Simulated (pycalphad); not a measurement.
All values are pycalphad results on the COST 507 light-alloy database (1999) (1 atm), not direct measurements. The database dates from 1999; later assessments differ in places, in temperatures and in the compounds included.

Molar enthalpy of Al-0.27Zn-10.08Sn (at.%) in equilibrium (SER reference):

```tsv
T (K)	H (kJ/mol)	phases
1100	35.60	liquid
1060	34.35	liquid
1020	33.09	liquid
980	31.83	liquid
940	30.58	liquid
900	29.33	liquid
860	20.00	fcc + liquid
820	16.65	fcc + liquid
780	14.93	fcc + liquid
740	13.44	fcc + liquid
700	12.07	fcc + liquid
660	10.78	fcc + liquid
620	9.54	fcc + liquid
580	8.35	fcc + liquid
540	7.19	fcc + liquid
500	5.32	fcc + bct (Sn)
460	4.22	fcc + bct (Sn)
420	3.15	fcc + bct (Sn)
380	2.11	fcc + bct (Sn)
```

Cooling from 900 K to 500 K, across the freezing range, releases 24.0 kJ/mol, or 661 J/g. The slope is 31 J/(mol K) in the liquid and 27 J/(mol K) just below the solidus, where it includes any heat of precipitation. Liquidus 887 K, solidus 500 K. Changes were sought between steps of 40 K, so a narrower field can be missed.
